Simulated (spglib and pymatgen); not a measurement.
```cif
data_Ga3GePt8
_chemical_formula_sum 'Ga3 Ge1 Pt8'
_space_group_name_H-M_alt 'Pm'
_space_group_IT_number 6
_space_group_name_Hall 'P -2y'
_cell_length_a 5.58731
_cell_length_b 4.12566
_cell_length_c 8.00150
_cell_angle_alpha 90.000
_cell_angle_beta 90.140
_cell_angle_gamma 90.000
loop_
_space_group_symop_operation_xyz
  'x, y, z'
  'x, -y, z'
loop_
_atom_site_label
_atom_site_type_symbol
_atom_site_symmetry_multiplicity
_atom_site_Wyckoff_symbol
_atom_site_fract_x
_atom_site_fract_y
_atom_site_fract_z
_atom_site_occupancy
Ga1 Ga 1 a 0.69600 0.00000 0.60180 1
Ga2 Ga 1 b 0.79980 0.50000 0.10780 1
Ga3 Ga 1 b 0.30490 0.50000 0.39570 1
Ge1 Ge 1 a 0.19710 0.00000 0.89610 1
Pt1 Pt 1 a 0.64750 0.00000 0.92690 1
Pt2 Pt 1 a 0.15480 0.00000 0.57380 1
Pt3 Pt 1 b 0.34470 0.50000 0.07110 1
Pt4 Pt 1 b 0.84680 0.50000 0.42810 1
Pt5 Pt 1 a 0.54680 0.00000 0.29470 1
Pt6 Pt 1 a 0.04810 0.00000 0.20280 1
Pt7 Pt 1 b 0.45840 0.50000 0.70100 1
Pt8 Pt 1 b 0.95500 0.50000 0.80030 1
```

Task: What layers does a cut along (010) meet, and what is the surface unit cell?

Result: Surface mesh 5.587 Å × 8.001 Å, angle 90.1°, area 44.71 Å². The stacking repeats (up to a lateral shift) every 4.126 Å. Layers (atoms within 0.1 Å grouped), per mesh:

```csv
layer,height (Å),atoms,gap to next (Å)
1,0.00,Ga2 Pt4,2.06
2,2.06,Ga Ge Pt4,2.06
```

Coordinates from mp-1224871 of the Materials Project (computed, not measured). Analysis: spglib and pymatgen, 0.01 Å.
